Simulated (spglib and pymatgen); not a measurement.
Simulated powder pattern, Cu Kα, λ = 1.54184 Å (kinematic, ideal powder, no thermal factors, no anomalous dispersion; the 14 strongest lines at most, above 1 %, up to 2θ = 90°):

```
2θ (°)  I/Imax (%)
------  ----------
25.83           14
29.28          8.3
31.42          100
31.89           22
34.80           24
35.35           39
38.10           12
41.29           11
41.66           14
48.21          8.3
60.11           13
66.25           11
69.14           10
69.67           16
```

Q: To which candidate does the pattern belong?
A) SmNiSb2, P4/nmm, origin choice 1 (No. 129), a = b = 4.3707 Å, c = 9.6271 Å, α = β = γ = 90.00°
B) SmGaSb2, C222₁ (No. 20), a = 4.3354 Å, b = 22.4495 Å, c = 4.3727 Å, α = β = γ = 90.00°
C) SmSbPd, P6₃/mmc (No. 194), a = b = 4.5971 Å, c = 7.8488 Å, α = β = 90.00°, γ = 120.00°
D) Sm2SbO2, I4/mmm (No. 139), a = b = 3.9259 Å, c = 13.5786 Å, α = β = γ = 90.00°

A: B, SmGaSb2, C222₁ (No. 20), a = 4.3354 Å, b = 22.4495 Å, c = 4.3727 Å, α = β = γ = 90.00°

Other candidates: SmSbPd, DFT-relaxed, Materials Project mp-1019103; Sm2SbO2, DFT-relaxed, Materials Project mp-1219180; SmNiSb2, DFT-relaxed, Materials Project mp-1079250.

Structure: Materials Project mp-10393, relaxed with DFT. By spglib and pymatgen, symprec 0.01 Å.
